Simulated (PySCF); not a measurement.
Gas-phase reaction: Si + 2 Cl + O → SiOCl₂

Energies from PySCF, thermal terms from the rigid-rotor harmonic-oscillator model, ideal gas at 1 bar. † marks an energy on the PBE0/def2-TZVP geometry and frequencies. MP2 freezes the core. Open shells (unrestricted): Si (multiplicity 3), Cl (multiplicity 2), O (multiplicity 3); the rest are closed-shell singlets. Spin-orbit splitting is ignored; it lowers the true energy and changes the entropy of Si, Cl, O. SiOCl₂: computed as isolated molecules; such fragments, hydroxides, amides, oligomers or adducts are transient or little studied in the gas. MP2 isn't extrapolated to the basis-set limit.

PBE/def2-TZVP† gives ΔH°(298 K) = -1441 kJ.

**Question.** What do M06-2X/def2-TZVP†, MP2/def2-TZVPP†, PBE0/def2-SVP† give?

**Answer.** M06-2X/def2-TZVP†: -1404 kJ; MP2/def2-TZVPP†: -1443 kJ; PBE0/def2-SVP†: -1331 kJ. For scale, ΔH°(298 K) is -1441 kJ at this level, -1412 kJ at ωB97M-V/def2-TZVP†, and runs from -1896 to -823 kJ over the 20 levels computed.
